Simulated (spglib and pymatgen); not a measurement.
Space group Fd-3m, origin choice 1 (No. 227); a = 7.680 Å, b = 7.680 Å, c = 7.680 Å, α = 90.00°, β = 90.00°, γ = 90.00°

```json
[
 {"atom": "La", "site": "8a", "symmetry": "-43m", "x": "0.0000", "y": "0.0000", "z": "0.0000"},
 {"atom": "Ru", "site": "16d", "symmetry": ".-3m", "x": "0.6250", "y": "0.6250", "z": "0.6250"}
]
```

Problem. Generate every atomic position in the conventional cell.

Solution. 24 atoms, in fractional coordinates:

```tsv
atom	x	y	z
La	0.0000	0.0000	0.0000
La	0.0000	0.5000	0.5000
La	0.2500	0.2500	0.2500
La	0.2500	0.7500	0.7500
La	0.5000	0.0000	0.5000
La	0.5000	0.5000	0.0000
La	0.7500	0.2500	0.7500
La	0.7500	0.7500	0.2500
Ru	0.1250	0.1250	0.6250
Ru	0.1250	0.3750	0.8750
Ru	0.1250	0.6250	0.1250
Ru	0.1250	0.8750	0.3750
Ru	0.3750	0.1250	0.8750
Ru	0.3750	0.3750	0.6250
Ru	0.3750	0.6250	0.3750
Ru	0.3750	0.8750	0.1250
Ru	0.6250	0.1250	0.1250
Ru	0.6250	0.3750	0.3750
Ru	0.6250	0.6250	0.6250
Ru	0.6250	0.8750	0.8750
Ru	0.8750	0.1250	0.3750
Ru	0.8750	0.3750	0.1250
Ru	0.8750	0.6250	0.8750
Ru	0.8750	0.8750	0.6250
```

Structure: Materials Project mp-2019, relaxed with DFT. By spglib and pymatgen, symprec 0.01 Å.
